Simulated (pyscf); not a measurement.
Structures and frequencies: ωB97X-D3(BJ)/def2-SVP in PySCF.

Problem. Estimate the classical barrier height and the reaction energy of `[CH3][CH2][GaH][OH]` → `[OH][GaH2]` + `[CH2]=[CH2]` at ωB97M-D3(BJ)/def2-TZVP. The step runs on the singlet surface, breaks C–Ga, C–H and forms Ga–H; take the reactant's lowest minimum found as zero.

Solution. ΔE‡ = 46.0 kcal/mol, ΔE = +30.5 kcal/mol. Zero-point energy shifts the barrier by -2.8 kcal/mol. It is an elimination, with an imaginary mode of 874i cm⁻¹. On the product side the descent ends in a bound adduct, 9.8 kcal/mol under the separated species and 22.1 kcal/mol under the saddle at ωB97X-D3(BJ)/def2-TZVP. At the saddle there is also a short C–Ga contact that neither side keeps. One saddle was located; it need not be the lowest between these sides. Elements up to Kr have no core potential and no relativistic terms here.
